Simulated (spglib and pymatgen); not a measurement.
LaCuNi$_{4}$: hexagonal, a = 4.9924 Å, b = 4.9924 Å, c = 3.9397 Å, α = 90.00°, β = 90.00°, γ = 120.00°.

**Question.** Give the spacings of the planes (101) and (3 3 -2) and the angle between them.

**Answer.** d(101) = 2.912 Å, d(3 3 -2) = 0.766 Å, angle between normals 75.5°; both lie in the zone [-3 5 3].

**Question.** Give the spacings of the planes (123) and (3 -1 -2) and the angle between them.

**Answer.** d(123) = 1.024 Å, d(3 -1 -2) = 1.258 Å, angle between normals 104.9°; both lie in the zone [-1 11 -7].

**Question.** Compute d for (1 1 -1) and (3 0 -1) and their interplanar angle.

**Answer.** d(1 1 -1) = 2.109 Å, d(3 0 -1) = 1.353 Å, angle between normals 29.4°; both lie in the zone [-1 -2 -3].

Coordinates from mp-1222960 of the Materials Project (computed, not measured). By spglib and pymatgen, symprec 0.01 Å.
